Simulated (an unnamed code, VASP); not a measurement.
## Cross-check of AlPbBrO2 between VASP and the unnamed code

Wanted: the spread between two codes on one cell, functional and k mesh. The cell is invented: As first built, before any earlier steps moved the atoms (in the runner's words): it takes the BiPbBrO2 structure with some of its atoms replaced by other elements, volume scaled by an estimate. It may not be a known or stable phase. The cell is taken from a series of VASP runs on this material, whose earlier steps may have relaxed, scaled or displaced it; both programs get it as it stands.

Calculated with the unnamed code; plane waves, with VASP 6.6.1 beside it; band structure at LDA, single point at LDA and electric field gradients at LDA.

## 1. Starting point

Symmetry: I4mm, No. 107, tetragonal system. Conventional cell: a = 3.653 Å, b = 3.653 Å, c = 12.598 Å, α = 90.00°, β = 90.00°, γ = 90.00°. Nearest to Pb lie 4 O at 2.43 Å and 4 Br at 3.16 Å. Br has 4 Pb at 3.16 Å nearest. Nearest to Al lie 4 O at 1.85 Å. Nearest to O lie 2 Al at 1.85 Å and 2 Pb at 2.43 Å. As first built, before any earlier steps moved the atoms (in the runner's words): sites of the BiPbBrO2 structure (space group 107) filled with other elements, volume scaled by an estimate. Farther neighbours and most contacts between anions are not listed.

## 2. The unnamed code: band structure, LDA

The unnamed code runs on its default PAW (the set named soft_2) files.

Levels along a path test the potential and the projectors away from the mesh points.

Input file input.yaml:

```yaml
crystal:
  lattice:
    - [-1.8262696103, 1.8262696103, 6.2990807958]
    - [1.8262696103, -1.8262696103, 6.2990807958]
    - [1.8262696103, 1.8262696103, -6.2990807958]
  atoms:
    - { symbol: Pb, position: [0.6477336405, 0.6477336405, 0.0] }
    - { symbol: Br, position: [0.0038263149, 0.0038263149, 0.0] }
    - { symbol: Al, position: [0.2992374436, 0.2992374436, 0.0] }
    - { symbol: O, position: [0.7746008005, 0.2746008005, 0.5] }
    - { symbol: O, position: [0.2746008005, 0.7746008005, 0.5] }
hamiltonian:
  xc: lda
  pseudopotentials: { kind: paw }
kpoints:
  mp_grid: { grid: [9, 9, 9] }
  band_path:
    path:
      - [0.0, 0.0, 0.0]
      - [-0.2, 0.2, 0.0]
      - [-0.4, 0.4, 0.0]
      - [-0.5, 0.5, -0.0056]
      - [-0.5, 0.5, -0.02242]
      - [-0.5, 0.5, -0.03923]
      - [-0.43894, 0.43894, -0.10309]
      - [-0.34734, 0.34734, -0.19469]
      - [-0.27101, 0.27101, -0.27101]
      - [-0.16261, 0.16261, -0.16261]
      - [-0.0542, 0.0542, -0.0542]
      - [0.06667, 0.06667, -0.06667]
      - [0.26667, 0.26667, -0.26667]
      - [0.46667, 0.46667, -0.46667]
      - [0.5, 0.5, -0.5]
      - [0.43894, 0.56106, -0.56106]
      - [0.34734, 0.65266, -0.65266]
      - [0.27101, 0.72899, -0.72899]
      - [0.16261, 0.63739, -0.63739]
      - [0.0542, 0.5458, -0.5458]
      - [-0.03333, 0.53333, -0.46667]
      - [-0.13333, 0.63333, -0.36667]
      - [-0.23333, 0.73333, -0.26667]
      - [-0.17213, 0.80546, -0.31667]
      - [-0.05531, 0.88865, -0.41667]
      - [0.04203, 0.95797, -0.5]
      - [0.22522, 0.77478, -0.5]
      - [0.40841, 0.59159, -0.5]
      - [-0.46667, 0.53333, -0.03333]
      - [-0.36667, 0.63333, -0.13333]
      - [-0.25, 0.75, -0.25]
    npoints: 1
scf:
  occupations: { method: gaussian, width: 0.05 }
  n_extra_bands: 8
output:
  forces: true
  stress: true
  eigenvalues: true
  write_density: true
  write_potential: true
  elf: true
  volumetric_format: npy
```

Command:

```console
$ dft run input.yaml --threads 2 --pin off --max-ram 4608MiB --backend cpu --events-out ev --progress --plain --runs-dir out
```

Numbers of over 12 decimals in the logs are rounded to 6 here.

The program printed:

```text
basis.fft_grid_basis auto: the FFT boxes are laid along the combinations [[1, -1, 0], [0, 1, 0], [1, 0, 1]] of the cell's own vectors, 5.165, 6.808 and 3.653 Å long. The dense box has 36×48×25 points. Along the cell's own vectors, as sized, it would have 48×48×48, 2.56 times as many. Of the 8 symmetry operations that the crystal satisfies within crystal.symmetry.tolerance (time reversal apart; of a slab, those that k [...]
scf.n_extra_bands = 8 over 18 filled bands (N_el = 36.0): the run solves 26 bands
Engine: dft, aarch64-unknown-linux-gnu
Pseudopotentials: kind: paw
Pseudopotential: Pb, paw, valence charge 14, recommended cutoff 420 eV (normal), Pb.paw
Pseudopotential: Br, paw, valence charge 7, recommended cutoff 420 eV (normal), Br.paw
Pseudopotential: Al, paw, valence charge 3, recommended cutoff 420 eV (normal), Al.paw
Pseudopotential: O, paw, valence charge 6, recommended cutoff 420 eV (normal), O.paw
Functional definition: SPW92
  exchange = slater_x
  correlation = pw_c
Crystal: 5 atoms, lattice volume = 84.036 Å³
Basis set: ecut = 420 eV, 1641 PW (Γ), FFT grids on a1−a2, a2, a1+a3
Bands: 26, of which v1, the nominal top of the filled ones, is band 18 counted from 1 (17 counted from 0)
Symmetry: 8 space group operations
Space group: I4mm (ITA 107), of the structure as read, at distance tolerance 4.4e-5 Å
k-points: 75 of 729 (time reversal used)
Non-local potential: Pb, projectors of the file, l = 0: 2, l = 1: 2, l = 2: 2, l = 3: 2
Non-local potential: Br, projectors of the file, l = 0: 2, l = 1: 2, l = 2: 2
Non-local potential: Al, projectors of the file, l = 0: 2, l = 1: 2, l = 2: 1
Non-local potential: O, projectors of the file, l = 0: 2, l = 1: 2, l = 2: 1
PAW form: soft (Blöchl's): semilocal exchange-correlation on the pseudo side does not see the compensation charge
PAW frozen core: Pb, regenerated for the run's functional, and the local potential with it (the file was generated under x = pbe(κ = 0.804, μ = 0.219515), c = pbe(β = 0.066725))
PAW frozen core: Br, regenerated for the run's functional, and the local potential with it (the file was generated under x = pbe(κ = 0.804, μ = 0.219515), c = pbe(β = 0.066725))
PAW frozen core: Al, regenerated for the run's functional, and the local potential with it (the file was generated under x = pbe(κ = 0.804, μ = 0.219515), c = pbe(β = 0.066725))
PAW frozen core: O, regenerated for the run's functional, and the local potential with it (the file was generated under x = pbe(κ = 0.804, μ = 0.219515), c = pbe(β = 0.066725))
PAW one-centre angular grid: Pb, 590 points (default); XC on 64 Gauss nodes
PAW one-centre angular grid: Br, 110 points (default); XC on 64 Gauss nodes
PAW one-centre angular grid: Al, 110 points (default); XC on 64 Gauss nodes
PAW one-centre angular grid: O, 110 points (default); XC on 64 Gauss nodes
Initial density: superposition of atomic densities (neutral atoms: chi_scale 0, normalization atom), corrected by the library's trained network
Initial wavefunctions: pseudopotential atomic-orbital guess
Functional: x = slater, c = lda
SCF iter   1: F=—  HF=-15922.821503 eV  |F-HF|=—  |Δ(HF+E_count)|=         —  Δρ=1.23e-2  dr2=1.36e-1  ethr=1.77e-3  ⟨swp⟩=7.0  Hψ=10433  notcnv=0  defer=38
preconditioner: auto → Resta (q_TF=auto, 2.369 Å⁻¹)  ε∞=3.4  [insulator: Δε(μ)=2.271 eV  Ē_g=15.654 eV  σ=0.050 eV  W_gap=1.00  n_scr=20 (ndim 8)  ℏωp=24.3 eV  f_vac=0.003  D(μ)=0.00/eV (n_scr^D=0)  ε∞_Penn≈3.4]
SCF iter   2: F=—  HF=-15922.794251 eV  |F-HF|=—  |Δ(HF+E_count)|=   2.73e-2  Δρ=4.67e-3  dr2=2.40e-2  ethr=3.78e-4  ⟨swp⟩=2.1  Hψ=3274  notcnv=0  defer=197
SCF iter   3: F=—  HF=-15922.788718 eV  |F-HF|=—  |Δ(HF+E_count)|=   5.53e-3  Δρ=8.81e-4  dr2=7.84e-4  ethr=6.67e-5  ⟨swp⟩=2.3  Hψ=2863  notcnv=0  defer=204
SCF iter   4: F=—  HF=-15922.788507 eV  |F-HF|=—  |Δ(HF+E_count)|=   2.11e-4  Δρ=9.95e-5  dr2=1.24e-5  ethr=2.18e-6  ⟨swp⟩=2.0  Hψ=2687  notcnv=0  defer=204
SCF iter   5: F=—  HF=-15922.788506 eV  |F-HF|=—  |Δ(HF+E_count)|=   7.76e-7  Δρ=2.49e-5  dr2=1.13e-6  ethr=3.43e-8  ⟨swp⟩=2.2  Hψ=2913  notcnv=0  defer=204
SCF iter   6: F=-15922.788506 eV  HF=-15922.788506 eV  |F-HF|=2.94e-8  |Δ(HF+E_count)|=   2.36e-7  Δρ=5.76e-6  dr2=4.60e-8  ethr=2.78e-10  ⟨swp⟩=14.3  Hψ=17947  notcnv=0
SCF 1 converged in 6 iterations: F = -15922.788506 eV  dr2 = 4.60e-8
  greatest PAW one-centre occupation: 0.983 electrons in one spin orbital (limit 2), on the Pb atom at site 0 (counted from 0), in its partial waves of l = 2
NSCF: frozen V_eff on 31 k-points
SCF converged after 6 iterations
Free energy (F): -15922.788506 eV
Harris-Foulkes:  -15922.788506 eV  (|F-HF|=2.94e-8)
Internal energy: -15922.788506 eV  (E = F + TS)
E sigma→0 (E₀):  -15922.788506 eV
Fermi energy:    8.200142 eV
--- Per-component energies (eV) ---
  E_band       = -65.512513
  E_kinetic    = 800.648548
  E_local      = -2451.514494  (includes V_loc(G=0)·N_el)
  E_nonlocal   = 535.947296
  E_hartree    = 964.918891
  E_xc         = -667.812139
  E_vxc        = -458.093864  (∫ρ·V_xc dr)
  E_paw        = -12998.651673  (= ΣΔE_a)
  E_vpaw       = -422.345337  (= ΣTr[D̂ρ^β])
  E_aug_tail   = 0.005079  (compensation charges beyond the density's cutoff)
  E_ewald      = -2106.708371
  E_core_change = 0.378357  (= ΣΔE_core)
  E_smearing   = -0.000000  (= −TS)
  E_closure    = 0.000000  (closes the sum)
  Σ components = -15922.788506   (vs F -15922.788506, Δ=0.00e0)
--- Forces (eV/Å), atoms counted from 1 ---
  atom   1  Pb     0.00000000    -0.00000000     0.02989523
  atom   2  Br     0.00000000     0.00000000     0.01787407
  atom   3  Al    -0.00000000     0.00000000    -0.04716110
  atom   4  O     -0.00000000     0.00000000    -0.00034733
  atom   5  O      0.00000000    -0.00000000    -0.00034733
  max |Σ_I F_I| component: 8.65e-5 eV/Å
--- Stress (GPa, compression-positive) ---
       -0.396090      -0.000000       0.000000
       -0.000000      -0.396090      -0.000000
        0.000000      -0.000000      -0.124018
  P = ⅓ Tr σ = -0.3054 GPa (-3.054 kbar)
--- Band table (eV; the first three rows and the last of 75) ---
  k-point 0: bands = [... 14 lower, 5.6907, 5.6907, 6.0140, 6.0140, 10.0068, 11.0446, 13.2323, 13.2323, ... 4 higher]
  k-point 1: bands = [... 14 lower, 5.6046, 5.7290, 5.9366, 6.6346, 10.0316, 11.6547, 12.7210, 12.7371, ... 4 higher]
  k-point 2: bands = [... 14 lower, 5.5217, 5.5754, 6.0521, 7.0328, 10.1966, 11.3399, 11.7533, 12.9356, ... 4 higher]
  k-point 74: bands = [... 14 lower, 5.5065, 5.6686, 6.2181, 6.9838, 9.6860, 11.6542, 12.6595, 12.8465, ... 4 higher]
```

It took 15 s on 2 threads of Arm Neoverse V2, shared host; peak memory 0.41 GiB; 29 s of CPU time.

## 3. VASP: band structure, LDA

The same cell, functional (in two slightly different forms), mesh and smearing now go to VASP, with its own data sets and cutoff.

Lines of VASP's logs that name or quote its potential files are left out.

Input file INCAR:

```
SYSTEM = AlPbBrO2
PREC = Accurate
ENCUT = 520
EDIFF = 1E-06
NELM = 100
ISMEAR = 0
SIGMA = 0.05
LREAL = .FALSE.
ALGO = Normal
GGA = CA
NBANDS = 33
LORBIT = 11
LWAVE = .FALSE.
LCHARG = .FALSE.
KPAR = 2
```

Input file POSCAR:

```
AlPbBrO2
1.0
   -1.8262696103      1.8262696103      6.2990807958
    1.8262696103     -1.8262696103      6.2990807958
    1.8262696103      1.8262696103     -6.2990807958
Pb Br Al O
1 1 1 2
Direct
    0.6477336405      0.6477336405      0.0000000000
    0.0038263149      0.0038263149      0.0000000000
    0.2992374436      0.2992374436      0.0000000000
    0.7746008005      0.2746008005      0.5000000000
    0.2746008005      0.7746008005      0.5000000000
```

Input file KPOINTS:

```
Automatic mesh
0
Gamma
9 9 9
0 0 0
```

Input file KPOINTS_OPT:

```
Line mode
16
Line-mode
Reciprocal
  0.00000000   0.00000000   0.00000000 GAMMA
 -0.50000000   0.50000000   0.00000000 X

 -0.50000000   0.50000000   0.00000000 X
 -0.50000000   0.50000000  -0.04202865 Y

 -0.50000000   0.50000000  -0.04202865 Y
 -0.27101432   0.27101432  -0.27101432 S

 -0.27101432   0.27101432  -0.27101432 S
  0.00000000   0.00000000   0.00000000 GAMMA

  0.00000000   0.00000000   0.00000000 GAMMA
  0.50000000   0.50000000  -0.50000000 Z

  0.50000000   0.50000000  -0.50000000 Z
  0.27101432   0.72898568  -0.72898568 S1

  0.27101432   0.72898568  -0.72898568 S1
  0.00000000   0.50000000  -0.50000000 N

  0.00000000   0.50000000  -0.50000000 N
 -0.25000000   0.75000000  -0.25000000 P

 -0.25000000   0.75000000  -0.25000000 P
  0.04202865   0.95797135  -0.50000000 Y1

  0.04202865   0.95797135  -0.50000000 Y1
  0.50000000   0.50000000  -0.50000000 Z

 -0.50000000   0.50000000   0.00000000 X
 -0.25000000   0.75000000  -0.25000000 P
```

Potentials, in the order of the species: Pb_d, Br, Al and O (LDA family, release 64).

Command:

```console
$ mpirun -np 2 vasp_std
```

The program printed:

```text
[banner, memory and clock lines left out]
running    2 mpi-ranks, on    1 nodes
 distrk:  each k-point on    1 cores,    2 groups
 distr:  one band on    1 cores,    1 groups

 POSCAR found type information on POSCAR PbBrAlO
 POSCAR found :  4 types and       5 ions
 LDA part: xc-table for (Slater(with rela. corr.)+CA(PZ))
 , standard interpolation
 POSCAR, INCAR and KPOINTS ok, starting setup
 FFT: planning ... GRIDC
 FFT: planning ... GRID_SOFT
 FFT: planning ... GRID
 WAVECAR not read
 entering main loop
       N       E                     dE             d eps       ncg     rms          rms(c)
DAV:   1     0.328028579628E+03    0.32803E+03   -0.16538E+04  4958   0.114E+03
DAV:   2     0.253739875534E+01   -0.32549E+03   -0.29706E+03  5135   0.324E+02
DAV:   3    -0.339240809468E+02   -0.36461E+02   -0.35734E+02  6202   0.112E+02
DAV:   4    -0.351563850520E+02   -0.12323E+01   -0.12291E+01  6019   0.211E+01
DAV:   5    -0.351896539953E+02   -0.33269E-01   -0.33263E-01  6500   0.378E+00    0.122E+01
DAV:   6    -0.304966934412E+02    0.46930E+01   -0.10982E+01  7270   0.258E+01    0.482E+00
DAV:   7    -0.303979135501E+02    0.98780E-01   -0.11368E+00  5626   0.549E+00    0.279E+00
DAV:   8    -0.302961201021E+02    0.10179E+00   -0.31921E-01  6176   0.309E+00    0.665E-01
DAV:   9    -0.302863692240E+02    0.97509E-02   -0.29271E-02  7900   0.146E+00    0.279E-01
DAV:  10    -0.302866479549E+02   -0.27873E-03   -0.64623E-03  6254   0.486E-01    0.128E-01
DAV:  11    -0.302866416570E+02    0.62978E-05   -0.50336E-04  6043   0.139E-01    0.526E-02
DAV:  12    -0.302866342710E+02    0.73861E-05   -0.49230E-05  7012   0.671E-02    0.576E-03
DAV:  13    -0.302866344050E+02   -0.13407E-06   -0.86666E-06  5964   0.160E-02
   1 F= -.30286634E+02 E0= -.30286634E+02  d E =-.154450E-10
 Start KPOINTS_OPT (optional k-point list driver)
k-point batch [1-75\176]
       N       E                     dE             ncg
DAV:   1     0.142037250658E+05   -0.49013E+05     4950
DAV:   2    -0.891697645573E+04   -0.23121E+05     5112
DAV:   3    -0.115763675818E+05   -0.26594E+04     6098
DAV:   4    -0.116694276299E+05   -0.93060E+02     6020
DAV:   5    -0.116720267708E+05   -0.25991E+01     6628
DAV:   6    -0.116721239750E+05   -0.97204E-01     6606
DAV:   7    -0.116721288234E+05   -0.48484E-02     7123
DAV:   8    -0.116721288547E+05   -0.31278E-04     5660
DAV:   9    -0.116721288557E+05   -0.94165E-06     4108
[...]
k-point batch [151-176\176]
       N       E                     dE             ncg
DAV:   1     0.655853066396E+05   -0.23129E+05     1716
DAV:   2     0.575904639995E+05   -0.79948E+04     1766
DAV:   3     0.566886731680E+05   -0.90179E+03     2113
DAV:   4     0.566560844501E+05   -0.32589E+02     2143
DAV:   5     0.566551820143E+05   -0.90244E+00     2280
DAV:   6     0.566551491115E+05   -0.32903E-01     2343
DAV:   7     0.566551477000E+05   -0.14115E-02     2352
DAV:   8     0.566551476845E+05   -0.15572E-04     1972
DAV:   9     0.566551476842E+05   -0.22256E-06     1400
```

Hardware: 2 MPI ranks of AMD EPYC 7R43 (Zen 3), shared host.

Parts of OUTCAR (step 3):

```text
ion  position               nearest neighbor table
   1  0.648  0.648  0.000-   5 2.43   4 2.43   4 2.43   5 2.43   2 3.16   2 3.16   2 3.16   2 3.16
                             3 3.21   3 3.21   3 3.21   3 3.21
   2  0.004  0.004  0.000-   1 3.16   1 3.16   1 3.16   1 3.16
   3  0.299  0.299  0.000-   4 1.85   5 1.85   5 1.85   4 1.85   1 3.21   1 3.21   1 3.21   1 3.21

  LATTYP: Found a body centered tetragonal cell.
 ALAT       =     3.6525392206
 C/A-ratio  =     3.4491516260

 Subroutine GETGRP returns: Found  8 space group operations
 (whereof  8 operations were pure point group operations)

The static configuration has the point symmetry C_4v.

 Found     75 irreducible k-points:

   k-points           NKPTS =     75   k-points in BZ     NKDIM =     75   number of bands    NBANDS=     33

   dimension x,y,z NGX =    54 NGY =   54 NGZ =   54
   dimension x,y,z NGXF=   108 NGYF=  108 NGZF=  108

   ENCUT  =  520.0 eV  38.22 Ry    6.18 a.u.  12.66 12.66 12.66*2*pi/ulx,y,z

   NELECT =      36.0000    total number of electrons

 k-points in reciprocal lattice and weights: Automatic mesh
   0.00000000  0.00000000  0.00000000       0.001
   0.11111111  0.00000000  0.00000000       0.011
   0.22222222 -0.00000000  0.00000000       0.011
   0.33333333  0.00000000  0.00000000       0.011
   0.44444444 -0.00000000  0.00000000       0.011
   0.11111111  0.11111111  0.00000000       0.011
   0.22222222  0.11111111  0.00000000       0.022
   0.33333333  0.11111111  0.00000000       0.022
   0.44444444  0.11111111  0.00000000       0.022
[...]
-0.44444444  0.44444444  0.44444444       0.005
  -0.44444444 -0.44444444  0.44444444       0.003

 average (electrostatic) potential at core
       1 -91.3785       2 -65.9514       3 -73.5027       4 -70.7474       5 -70.7474

 E-fermi :   4.7471

 k-point     1 :       0.0000    0.0000    0.0000
  band No.  band energies     occupation
    ...
     14       2.9512      2.00000
     15       3.1798      2.00000
     16       3.1798      2.00000
     17       3.5020      2.00000
     18       3.5020      2.00000
     19       7.4872      0.00000
     20       8.5359      0.00000
     21      10.7235      0.00000
     22      10.7235      0.00000
     23      11.2229      0.00000
    ...

 k-point     2 :       0.1111    0.0000    0.0000
  band No.  band energies     occupation
    ...
     14       2.6751      2.00000
     15       3.0689      2.00000
     16       3.2252      2.00000
     17       3.5333      2.00000
     18       3.8235      2.00000
     19       7.4748      0.00000
     20       8.8943      0.00000
     21      10.2718      0.00000
     22      10.7567      0.00000
     23      11.1131      0.00000
    ...

 k-point     3 :       0.2222   -0.0000    0.0000
  band No.  band energies     occupation
    ...
     14       2.3793      2.00000
     15       2.7345      2.00000
     16       2.9626      2.00000
     17       3.6578      2.00000
     18       4.3258      2.00000
     19       7.3800      0.00000
     20       9.3784      0.00000
     21       9.9641      0.00000
     22      10.8405      0.00000
     23      10.9981      0.00000
    ...

  Total        0.0142867      0.0142867     -0.0007110      0.0000000     -0.0000000      0.0000000
  in kB        0.2723800      0.2723800     -0.0135555      0.0000000     -0.0000000      0.0000000
  external PRESSURE =       0.1770682 kB  Pullay stress =       0.0000000 kB

  energy-cutoff  :      520.00
  volume of cell :       84.04
      direct lattice vectors                 reciprocal lattice vectors
    -1.826269610  1.826269610  6.299080796     0.000000000  0.273782139  0.079376661
     1.826269610 -1.826269610  6.299080796     0.273782139  0.000000000  0.079376661
     1.826269610  1.826269610 -6.299080796     0.273782139  0.273782139  0.000000000

 POSITION                                       TOTAL-FORCE (eV/Angst)
 -----------------------------------------------------------------------------------
      0.00000      0.00000      8.16025         0.000000      0.000000     -0.009253
      0.00000      0.00000      0.04820         0.000000      0.000000      0.004044
      0.00000      0.00000      3.76984        -0.000000     -0.000000     -0.009295
      0.00000      1.82627      3.45947         0.000000     -0.000000      0.007251
      1.82627      0.00000      3.45947        -0.000000      0.000000      0.007251
 -----------------------------------------------------------------------------------
    total drift:                               -0.000000     -0.000000     -0.000594

  FREE ENERGIE OF THE ION-ELECTRON SYSTEM (eV)
  ---------------------------------------------------
  free  energy   TOTEN  =       -30.2866344050 eV

  energy  without entropy=      -30.2866344050  energy(sigma->0) =      -30.28663441

 total charge
# of ion       s       p       d       tot
------------------------------------------
    1        1.497   0.535   9.878  11.909
    2        1.620   3.224   0.014   4.858
    3        0.319   0.363   0.000   0.682
    4        1.550   3.508   0.000   5.058
    5        1.550   3.508   0.000   5.058
--------------------------------------------------
tot          6.536  11.138   9.892  27.566

[... 3 further parts left out ...]
```

The run ends at a pressure of 0.02 GPa, with forces up to 0.0093 eV/Å.

(Continued in part 2 of 2.)

[Lines on the potential files, build, host, timing and source positions are cut from VASP's logs without a mark.]

[Logs are printed without paths, hosts, clocks, repeated set-up lines and the standing remarks that a program may print on its own settings, such as how far it seeks lower states.]

[Hosts, paths, dates, database ids (printed as entryN), source tags and the programs' standing remarks are cut or masked in the printed files.]
